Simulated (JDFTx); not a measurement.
An input for a modified build of JDFTx (Co(0001), linear PCM (GLSSA13), water, 1 M NaF; bohr, hartree) and the course of its log:

```
lattice \
  4.6714031502 2.3357015656 0.0000000000 \
  0.0000000000 4.0455537878 0.0000000000 \
  0.0000000000 0.0000000000 45.3534269910
coords-type Lattice
ion Co 0.0000000001 0.0000000001 -0.1675475000 0
ion Co 0.6666666668 0.6666666668 -0.0837737500 0
ion Co 0.0000000001 0.0000000001 0.0000000000 0
ion Co 0.6666666668 0.6666666668 0.0837737500 0
ion Co 0.0000000001 0.0000000001 0.1675475000 0
ion-species pseudo/co_pbe_v1.2.upf
elec-cutoff 20 100
elec-ex-corr gga-PBE
coulomb-interaction Slab 001
coulomb-truncation-embed 0 0 0
kpoint-folding 12 12 1
elec-smearing Fermi 0.004
elec-n-bands 58
spintype z-spin
elec-initial-magnetization 8.5 no
initial-magnetic-moments Co 1.7 1.7 1.7 1.7 1.7
electronic-scf nIterations 100 energyDiffThreshold 1e-08 mixFraction 0.3
fluid LinearPCM
pcm-variant GLSSA13
fluid-solvent H2O
fluid-cation Na+ 1
fluid-anion F- 1
fluid-minimize nIterations 400 knormThreshold 1e-11
wavefunction read vac.wfns
elec-initial-eigenvals vac.eigenvals
dump-name f0.$VAR
dump End State Ecomponents EigStats BandEigs Forces ElecDensity IonicPositions Fillings Kpoints Dtot FluidDebug BoundCharge FluidDensity
```

```
[one cycle in 5 is shown, and the last three; fluid-solver lines are left out]
	FillingsUpdate:  mu: -0.174155624  nElectrons: 85.000000  magneticMoment: [ Abs: 9.42692  Tot: +8.58649 ]
SCF: Cycle:  0   F: -743.452717775208157   dF: +1.401e-06   |Residual|: 1.066e-03   |deigs|: 2.997e-05
	FillingsUpdate:  mu: -0.174138187  nElectrons: 85.000000  magneticMoment: [ Abs: 9.42767  Tot: +8.58651 ]
SCF: Cycle:  5   F: -743.452723743875140   dF: +2.090e-07   |Residual|: 2.697e-04   |deigs|: 3.823e-05
	FillingsUpdate:  mu: -0.174158386  nElectrons: 85.000000  magneticMoment: [ Abs: 9.42764  Tot: +8.58652 ]
SCF: Cycle: 10   F: -743.452724080430812   dF: +3.018e-08   |Residual|: 1.145e-04   |deigs|: 2.693e-05
	FillingsUpdate:  mu: -0.174157090  nElectrons: 85.000000  magneticMoment: [ Abs: 9.42760  Tot: +8.58651 ]
SCF: Cycle: 15   F: -743.452723795574116   dF: +3.348e-07   |Residual|: 2.444e-04   |deigs|: 2.373e-05
	FillingsUpdate:  mu: -0.174169176  nElectrons: 85.000000  magneticMoment: [ Abs: 9.42759  Tot: +8.58650 ]
SCF: Cycle: 20   F: -743.452724086202124   dF: +4.551e-08   |Residual|: 8.725e-05   |deigs|: 1.903e-05
	FillingsUpdate:  mu: -0.174182845  nElectrons: 85.000000  magneticMoment: [ Abs: 9.42757  Tot: +8.58649 ]
SCF: Cycle: 25   F: -743.452724092505719   dF: +1.500e-09   |Residual|: 1.017e-04   |deigs|: 1.206e-05
	FillingsUpdate:  mu: -0.174182344  nElectrons: 85.000000  magneticMoment: [ Abs: 9.42759  Tot: +8.58648 ]
SCF: Cycle: 30   F: -743.452724134912842   dF: -1.342e-08   |Residual|: 1.195e-05   |deigs|: 1.367e-05
	FillingsUpdate:  mu: -0.174188726  nElectrons: 85.000000  magneticMoment: [ Abs: 9.42759  Tot: +8.58648 ]
SCF: Cycle: 35   F: -743.452724093694542   dF: +3.489e-08   |Residual|: 1.055e-04   |deigs|: 9.267e-06
	FillingsUpdate:  mu: -0.174196806  nElectrons: 85.000000  magneticMoment: [ Abs: 9.42758  Tot: +8.58648 ]
SCF: Cycle: 40   F: -743.452724077419020   dF: +3.647e-08   |Residual|: 8.069e-05   |deigs|: 4.003e-06
	FillingsUpdate:  mu: -0.174189110  nElectrons: 85.000000  magneticMoment: [ Abs: 9.42757  Tot: +8.58649 ]
SCF: Cycle: 45   F: -743.452724110287818   dF: -8.909e-08   |Residual|: 1.143e-04   |deigs|: 9.984e-06
	FillingsUpdate:  mu: -0.174191169  nElectrons: 85.000000  magneticMoment: [ Abs: 9.42758  Tot: +8.58649 ]
SCF: Cycle: 50   F: -743.452724063411097   dF: +6.649e-08   |Residual|: 1.061e-04   |deigs|: 7.065e-06
	FillingsUpdate:  mu: -0.174204244  nElectrons: 85.000000  magneticMoment: [ Abs: 9.42757  Tot: +8.58648 ]
SCF: Cycle: 55   F: -743.452724064859240   dF: +1.045e-08   |Residual|: 9.916e-05   |deigs|: 3.070e-05
	FillingsUpdate:  mu: -0.174190202  nElectrons: 85.000000  magneticMoment: [ Abs: 9.42757  Tot: +8.58648 ]
SCF: Cycle: 60   F: -743.452724070788349   dF: -1.029e-08   |Residual|: 1.327e-04   |deigs|: 4.970e-06
	FillingsUpdate:  mu: -0.174183357  nElectrons: 85.000000  magneticMoment: [ Abs: 9.42757  Tot: +8.58648 ]
SCF: Cycle: 65   F: -743.452724055920498   dF: +3.367e-08   |Residual|: 1.450e-04   |deigs|: 2.867e-05
	FillingsUpdate:  mu: -0.174196239  nElectrons: 85.000000  magneticMoment: [ Abs: 9.42759  Tot: +8.58648 ]
SCF: Cycle: 70   F: -743.452724097005103   dF: -9.622e-08   |Residual|: 7.697e-05   |deigs|: 1.923e-05
	FillingsUpdate:  mu: -0.174191904  nElectrons: 85.000000  magneticMoment: [ Abs: 9.42759  Tot: +8.58648 ]
SCF: Cycle: 75   F: -743.452724111927864   dF: -1.156e-07   |Residual|: 7.436e-05   |deigs|: 2.310e-05
	FillingsUpdate:  mu: -0.174190552  nElectrons: 85.000000  magneticMoment: [ Abs: 9.42758  Tot: +8.58648 ]
SCF: Cycle: 80   F: -743.452724103771857   dF: -8.208e-08   |Residual|: 7.643e-05   |deigs|: 1.258e-05
	FillingsUpdate:  mu: -0.174199644  nElectrons: 85.000000  magneticMoment: [ Abs: 9.42758  Tot: +8.58648 ]
SCF: Cycle: 85   F: -743.452724098624913   dF: -2.112e-09   |Residual|: 7.717e-05   |deigs|: 2.504e-05
	FillingsUpdate:  mu: -0.174182104  nElectrons: 85.000000  magneticMoment: [ Abs: 9.42758  Tot: +8.58648 ]
SCF: Cycle: 90   F: -743.452724112826445   dF: +1.264e-08   |Residual|: 7.775e-05   |deigs|: 6.013e-06
	FillingsUpdate:  mu: -0.174167725  nElectrons: 85.000000  magneticMoment: [ Abs: 9.42759  Tot: +8.58648 ]
SCF: Cycle: 95   F: -743.452724010954057   dF: +1.188e-07   |Residual|: 1.356e-04   |deigs|: 5.131e-06
	FillingsUpdate:  mu: -0.174185231  nElectrons: 85.000000  magneticMoment: [ Abs: 9.42759  Tot: +8.58648 ]
SCF: Cycle: 97   F: -743.452724105265816   dF: +5.681e-09   |Residual|: 7.168e-05   |deigs|: 8.630e-06
	FillingsUpdate:  mu: -0.174185058  nElectrons: 85.000000  magneticMoment: [ Abs: 9.42758  Tot: +8.58648 ]
SCF: Cycle: 98   F: -743.452724125999566   dF: -2.073e-08   |Residual|: 5.139e-05   |deigs|: 1.365e-06
	FillingsUpdate:  mu: -0.174178806  nElectrons: 85.000000  magneticMoment: [ Abs: 9.42758  Tot: +8.58648 ]
SCF: Cycle: 99   F: -743.452724125944769   dF: +5.480e-11   |Residual|: 6.633e-05   |deigs|: 6.214e-06
SCF: None of the convergence criteria satisfied after 100 iterations.
IonicMinimize: Iter:   0  F: -743.452724125944769  |grad|_K:  0.000e+00
IonicMinimize: Converged (|grad|_K<1.000000e-04).
```

This run gave no converged result. The loop ran out of cycles short of its threshold. It has stalled and not diverged: the last ten energies span 2e-07 Ha, so the total is near its end, but levels, forces and charges aren't shown converged.
